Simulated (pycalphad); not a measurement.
All values are pycalphad results on the COST 507 light-alloy database (1999) (1 atm), not direct measurements. The database dates from 1999; later assessments differ in places, in temperatures and in the compounds included. Diffusion is slow at the low end, where real alloys seldom reach equilibrium.

Molar enthalpy of Cu-93.21Ni (wt.%) in equilibrium (SER reference):

```csv
T (°C),H (kJ/mol),phases
1677,74.46,liquid
1577,70.23,liquid
1527,68.11,liquid
1477,65.99,liquid
1427,46.54,fcc
1377,44.64,fcc
1277,40.92,fcc
1177,37.30,fcc
1077,33.76,fcc
977,30.32,fcc
877,26.97,fcc
777,23.71,fcc
677,20.53,fcc
577,17.44,fcc
477,14.41,fcc
377,11.41,fcc
277,8.20,fcc
```

Cooling from 1477 °C to 1427 °C, across the freezing range, releases 19.5 kJ/mol, or 330 J/g. The slope is 42 J/(mol K) in the liquid and 38 J/(mol K) just below the solidus, where it includes any heat of precipitation. Liquidus 1436 °C, solidus 1431 °C. Changes were sought between steps of 50 K, so a narrower field can be missed.
